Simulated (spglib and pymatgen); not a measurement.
```
TiVB4
1.0
    3.00653     0.00000     0.00000
   -1.50326     2.60373     0.00000
    0.00000     0.00000     6.24997
Ti V B
1 1 4
Direct
  0.00000   0.00000   0.00000
  0.00000   0.00000   0.50000
  0.33333   0.66667   0.74327
  0.66667   0.33333   0.25673
  0.66667   0.33333   0.74327
  0.33333   0.66667   0.25673
```

**Question.** Compute the reciprocal basis b1, b2, b3 (a_i·b_j = 2π δ_ij).

**Answer.** rows in 1/Å:
```
2.0898  1.2066  0.0000
0.0000  2.4131  0.0000
0.0000  0.0000  1.0053
```

Zone volume 5.070 Å⁻³.

**Question.** Reduce the Γ-centred 18×18×6 Monkhorst–Pack mesh by symmetry and time reversal: how many points are left?

**Answer.** 148 of 1944.

Coordinates from mp-1216667 of the Materials Project (computed, not measured). By spglib and pymatgen, symprec 0.01 Å.
